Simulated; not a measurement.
DFT, PBE, plane waves, the program's default PAW files: Sr2H3NO6, atoms displaced (from the phase in space group 189, mp-1095649) (H3NO6Sr2), 12 atoms. Basis and mesh were picked for this test and aren't claimed converged.

```json
{
 "cell": "6.70, 6.70, 3.59 Å; 90, 90, 120°",
 "distance_to_the_nearest_atom": "0.97 to 2.60 Å",
 "task": "single point",
 "k mesh": "4×4×6",
 "hamiltonian.xc": "pbe",
 "kind_of_files": "paw",
 "scf.occupations.method": "fermi_dirac",
 "scf.occupations.width": "0.05 eV",
 "output.forces": "true",
 "binding of workers (--pin)": "off",
 "k-point pools (--kpoint-pools)": "1",
 "memory maximum (--max-ram)": "8GiB",
 "accuracy": "medium (default)",
 "basis.precision": "auto (default)",
 "basis.xc_grid": "2 (default)",
 "scf.eigensolver.kind": "auto (default)",
 "scf.mixing.algorithm": "auto (default)",
 "scf.mixing.preconditioner": "auto (default)",
 "scf.convergence.dr2_threshold": "1.39804e-07 (default)",
 "scf.lower_state_search": "light (default)",
 "k-points after symmetry": "52",
 "bands_at_the_start": "44",
 "electrons": "64",
 "plane waves at Γ": "2749",
 "cutoff (eV)": "420",
 "FFT grid": "45×45×25",
 "symmetry_operations": "1"
}
```

One run each. The counts of a restarted run leave out the earlier run.

All on 4 threads. Base settings, kept where nothing else is said: earlier_run = none (default) (scf.initial_density.chi_scale, scf.initial_density.normalization, checkpoint.read, checkpoint.density_extrapolation, kpoints.initial_grid not set). The settings tried:
- checkpoint.read = first.ck, earlier_run = first_atom_moved_ang=0.1 orbitals_saved=false
- scf.initial_density.chi_scale = 0.1
- checkpoint.read = first.ck, earlier_run = first_atom_moved_ang=0 orbitals_saved=false kpoints.mp_grid.grid=2×2×3
- scf.initial_density.chi_scale = 0, scf.initial_density.normalization = cell
- checkpoint.read = first.ck, earlier_run = first_atom_moved_ang=0.03 orbitals_saved=true, checkpoint.density_extrapolation = none
- checkpoint.read = first.ck, earlier_run = first_atom_moved_ang=0.3 orbitals_saved=false
- kpoints.initial_grid = auto
- checkpoint.read = first.ck, earlier_run = first_atom_moved_ang=0 orbitals_saved=false scf.convergence.dr2_threshold=0.001
- the base settings
- checkpoint.read = first.ck, earlier_run = first_atom_moved_ang=0.1 orbitals_saved=false, checkpoint.density_extrapolation = none
- checkpoint.read = first.ck, earlier_run = first_atom_moved_ang=0 orbitals_saved=false hamiltonian.xc=lda
- checkpoint.read = first.ck, earlier_run = first_atom_moved_ang=0.1 orbitals_saved=false, checkpoint.density_extrapolation = follow_atoms
- checkpoint.read = first.ck, earlier_run = first_atom_moved_ang=0 orbitals_saved=true scf.convergence.dr2_threshold=0.001
- checkpoint.read = first.ck, earlier_run = first_atom_moved_ang=0.03 orbitals_saved=false

**Question.** Which settings need the fewest SCF iterations (all cycles of the run, searches included), which the most, and do any fail to converge?

**Answer.** Fewest SCF iterations (all cycles of the run, searches included), with those close behind: checkpoint.read = first.ck, earlier_run = first_atom_moved_ang=0 orbitals_saved=false scf.convergence.dr2_threshold=0.001 (3); checkpoint.read = first.ck, earlier_run = first_atom_moved_ang=0 orbitals_saved=true scf.convergence.dr2_threshold=0.001 (3); checkpoint.read = first.ck, earlier_run = first_atom_moved_ang=0 orbitals_saved=false kpoints.mp_grid.grid=2×2×3 (5). Most among those that reach the base run's result: kpoints.initial_grid = auto (11); checkpoint.read = first.ck, earlier_run = first_atom_moved_ang=0.1 orbitals_saved=false, checkpoint.density_extrapolation = none (10); scf.initial_density.chi_scale = 0.1 (10); checkpoint.read = first.ck, earlier_run = first_atom_moved_ang=0 orbitals_saved=false hamiltonian.xc=lda (9); checkpoint.read = first.ck, earlier_run = first_atom_moved_ang=0.03 orbitals_saved=true, checkpoint.density_extrapolation = none (9); checkpoint.read = first.ck, earlier_run = first_atom_moved_ang=0.3 orbitals_saved=false (9); scf.initial_density.chi_scale = 0, scf.initial_density.normalization = cell (9); checkpoint.read = first.ck, earlier_run = first_atom_moved_ang=0.1 orbitals_saved=false, checkpoint.density_extrapolation = follow_atoms (8); checkpoint.read = first.ck, earlier_run = first_atom_moved_ang=0.1 orbitals_saved=false (8). All converged.

```json
[
 {"setting": "checkpoint.read = first.ck, earlier_run = first_atom_moved_ang=0 orbitals_saved=false scf.convergence.dr2_threshold=0.001", "SCF iterations (all cycles of the run, searches included)": "3", "applications of H to a band": "32833", "end": "converged"},
 {"setting": "checkpoint.read = first.ck, earlier_run = first_atom_moved_ang=0 orbitals_saved=true scf.convergence.dr2_threshold=0.001", "SCF iterations (all cycles of the run, searches included)": "3", "applications of H to a band": "18008", "end": "converged"},
 {"setting": "checkpoint.read = first.ck, earlier_run = first_atom_moved_ang=0 orbitals_saved=false kpoints.mp_grid.grid=2×2×3", "SCF iterations (all cycles of the run, searches included)": "5", "applications of H to a band": "38577", "end": "converged"},
 {"setting": "the base settings", "SCF iterations (all cycles of the run, searches included)": "7", "applications of H to a band": "40980", "end": "converged"},
 {"setting": "checkpoint.read = first.ck, earlier_run = first_atom_moved_ang=0.03 orbitals_saved=false", "SCF iterations (all cycles of the run, searches included)": "7", "applications of H to a band": "42528", "end": "converged"},
 {"setting": "checkpoint.read = first.ck, earlier_run = first_atom_moved_ang=0.1 orbitals_saved=false", "SCF iterations (all cycles of the run, searches included)": "8", "applications of H to a band": "46769", "end": "converged"},
 {"setting": "checkpoint.read = first.ck, earlier_run = first_atom_moved_ang=0.1 orbitals_saved=false, checkpoint.density_extrapolation = follow_atoms", "SCF iterations (all cycles of the run, searches included)": "8", "applications of H to a band": "46769", "end": "converged"},
 {"setting": "scf.initial_density.chi_scale = 0, scf.initial_density.normalization = cell", "SCF iterations (all cycles of the run, searches included)": "9", "applications of H to a band": "50314", "end": "converged"},
 {"setting": "checkpoint.read = first.ck, earlier_run = first_atom_moved_ang=0.3 orbitals_saved=false", "SCF iterations (all cycles of the run, searches included)": "9", "applications of H to a band": "50648", "end": "converged"},
 {"setting": "checkpoint.read = first.ck, earlier_run = first_atom_moved_ang=0.03 orbitals_saved=true, checkpoint.density_extrapolation = none", "SCF iterations (all cycles of the run, searches included)": "9", "applications of H to a band": "40605", "end": "converged"},
 {"setting": "checkpoint.read = first.ck, earlier_run = first_atom_moved_ang=0 orbitals_saved=false hamiltonian.xc=lda", "SCF iterations (all cycles of the run, searches included)": "9", "applications of H to a band": "50283", "end": "converged"},
 {"setting": "scf.initial_density.chi_scale = 0.1", "SCF iterations (all cycles of the run, searches included)": "10", "applications of H to a band": "58757", "end": "converged"},
 {"setting": "checkpoint.read = first.ck, earlier_run = first_atom_moved_ang=0.1 orbitals_saved=false, checkpoint.density_extrapolation = none", "SCF iterations (all cycles of the run, searches included)": "10", "applications of H to a band": "53215", "end": "converged"},
 {"setting": "kpoints.initial_grid = auto", "SCF iterations (all cycles of the run, searches included)": "11", "applications of H to a band": "46706", "end": "converged"}
]
```

Keys are those of the program.
